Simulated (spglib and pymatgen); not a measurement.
Space group Pm-3m (No. 221); a = b = c = 3.6729 Å, α = β = γ = 90.00°

```csv
atom,site,symmetry,x,y,z
Tm,1b,m-3m,0.5000,0.5000,0.5000
Cd,1a,m-3m,0.0000,0.0000,0.0000
```

Do the factor-group analysis of the Γ-point phonons.

Point group m-3m, 2 atoms in the primitive cell, 6 modes. Γ = 2T1u. Acoustic: T1u. IR active: T1u. Raman active: none. Silent: none. (Labels as in phonopy's character tables, standard setting.)

Structure: Materials Project mp-2502, relaxed with DFT. (spglib and pymatgen; tolerance 0.01 Å.)
